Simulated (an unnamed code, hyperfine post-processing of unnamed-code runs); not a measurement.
# LiFeSbO4: isotropic lines and sites in a paramagnetic 7Li spectrum

Calculated values: DFT, PBEsol+U, plane-wave PAW, default files (PAW set soft_2), collinear spin, scalar-relativistic (unnamed code), contact and point-dipole shifts scaled to 320 K with Θ = 0 K (a pure Curie law); spin-only moments, above the ordering temperature.

```cif
data_structure
_symmetry_space_group_name_H-M 'P 1'
_symmetry_Int_Tables_number 1
_cell_length_a 6.2578
_cell_length_b 6.2578
_cell_length_c 6.2578
_cell_angle_alpha 121.734
_cell_angle_beta 120.249
_cell_angle_gamma 88.296
_cell_volume 170.57
loop_
_atom_site_label
_atom_site_type_symbol
_atom_site_fract_x
_atom_site_fract_y
_atom_site_fract_z
_atom_site_occupancy
Sb1 Sb 0.50000 0.50000 0.00000 1
Sb2 Sb 0.00000 0.50000 0.50000 1
Fe3 Fe 0.00000 0.50000 0.00000 1
Fe4 Fe 0.00000 0.00000 0.50000 1
O5 O 0.26439 0.28127 0.98312 1
O6 O 0.79814 0.28127 0.51688 1
O7 O 0.73561 0.71873 0.01688 1
O8 O 0.20186 0.71873 0.48312 1
O9 O 0.24953 0.27633 0.52680 1
O10 O 0.24953 0.72273 0.97320 1
O11 O 0.75047 0.27727 0.02680 1
O12 O 0.75047 0.72367 0.47320 1
Li13 Li 0.39966 0.14966 0.25000 1
Li14 Li 0.60034 0.85034 0.75000 1
```

7Li MAS at 7.05 T (116.7 MHz), 60 kHz, 320 K; contact and dipolar shift alone, no orbital or quadrupolar part; lines under 1.5 % of the strongest are left out. NMR lines, with heights relative to the strongest:

```csv
position (ppm),intensity
-722.2,3.1
-207.9,32
306.3,100
820.6,21
1334.9,7.9
```

**Question.** Which lines are isotropic ones rather than spinning sidebands, and which Li atoms give them?

Sidebands are spaced by 514 ppm (the spinning rate over the resonance of 116.7 MHz). An isotropic line need not be the tallest: it is the area-weighted centre of its own family of sidebands, and the one that stays put when the rate is changed. Isotropic shifts: 306 ppm for atom 13 and the 1 atom equivalent to it (6 Fe through links of 119 to 124° (6)), reduced anisotropy 920 ppm.

Wall times in the study that this comes from, which may hold more runs than are used here (unnamed code, LiFeSbO4, 14 atoms, k-mesh 5×5×5), all on 4 threads of Arm Neoverse N1, shared host:

| run | level | cutoff | runs | wall time |
| --- | --- | --- | --- | --- |
| relaxation of atoms and fields at the nuclei | PBEsol+U, spin-polarised | 420 eV | 1 | 96 s |
| SCF and fields at the nuclei | PBEsol+U, spin-polarised | 420 eV | 2 | 68 to 70 s each |
| SCF and fields at the nuclei | r2SCAN+U, spin-polarised | 500 eV | 1 | 99 s |
| SCF and fields at the nuclei | PBEsol, spin-polarised | 420 eV | 1 | 42 s |
| SCF and fields at the nuclei (altered settings) | PBEsol+U, spin-polarised | 420 eV | 1 | 23 s |
| SCF and fields at the nuclei (altered settings) | PBEsol+U, spin-polarised | 200 eV | 1 | 18 s |

[Logs are printed without paths, hosts, clocks, repeated set-up lines and the standing remarks that a program may print on its own settings, such as how far it seeks lower states.]

[Hosts, paths, dates, database ids (printed as entryN), source tags and the programs' standing remarks are cut or masked in the printed files.]
